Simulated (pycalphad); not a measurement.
## Phase fractions of Y-1.264Cu (wt.%)

All values are pycalphad results on the COST 507 light-alloy database (1999) (1 atm), not direct measurements. These are 1990s assessments: newer ones move some temperatures and phases. Amounts are mole fractions of atoms. Kinetics are ignored, which matters at the lower temperatures.

```
T (K)  LIQUID  HCP_A3    CUY
-----  ------  ------  -----
1800    1.000       -      -
1725    0.400   0.600      -
1650    0.144   0.856      -
1575    0.093   0.907      -
1500    0.075   0.925      -
1425    0.066   0.934      -
1350    0.060   0.940      -
1275    0.056   0.944      -
1200    0.053   0.947      -
1125    0.051   0.949      -
1050        -   0.965  0.035
975         -   0.965  0.035
900         -   0.965  0.035
825         -   0.965  0.035
750         -   0.965  0.035
675         -   0.965  0.035
600         -   0.965  0.035
525         -   0.965  0.035
```

Database names, with the compositions (at.%) that they take in these runs: CUY: Y 50 Cu 50. HCP_A3 is hcp.
